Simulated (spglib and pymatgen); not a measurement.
Space group Cmcm (No. 63); a = 4.0077 Å, b = 13.9137 Å, c = 8.8767 Å, α = 90.00°, β = 90.00°, γ = 90.00°

```json
[
 {"atom": "Yb", "site": "4a", "symmetry": "2/m..", "x": "0.0000", "y": "0.0000", "z": "0.0000"},
 {"atom": "Pr", "site": "4c", "symmetry": "m2m", "x": "0.0000", "y": "0.7476", "z": "0.2500"},
 {"atom": "S", "site": "8f", "symmetry": "m..", "x": "0.0000", "y": "0.3616", "z": "0.0841"},
 {"atom": "S", "site": "4c", "symmetry": "m2m", "x": "0.0000", "y": "0.1082", "z": "0.2500"}
]
```

Task: Generate every atomic position in the conventional cell.

Result: 20 atoms, in fractional coordinates:

```csv
atom,x,y,z
Yb,0.0000,0.0000,0.0000
Yb,0.0000,0.0000,0.5000
Yb,0.5000,0.5000,0.0000
Yb,0.5000,0.5000,0.5000
Pr,0.0000,0.2524,0.7500
Pr,0.0000,0.7476,0.2500
Pr,0.5000,0.2476,0.2500
Pr,0.5000,0.7524,0.7500
S,0.0000,0.3616,0.0841
S,0.0000,0.3616,0.4159
S,0.0000,0.6384,0.5841
S,0.0000,0.6384,0.9159
S,0.5000,0.1384,0.5841
S,0.5000,0.1384,0.9159
S,0.5000,0.8616,0.0841
S,0.5000,0.8616,0.4159
S,0.0000,0.1082,0.2500
S,0.0000,0.8918,0.7500
S,0.5000,0.3918,0.7500
S,0.5000,0.6082,0.2500
```

Structure: Materials Project mp-1079995, relaxed with DFT. (spglib and pymatgen; tolerance 0.01 Å.)
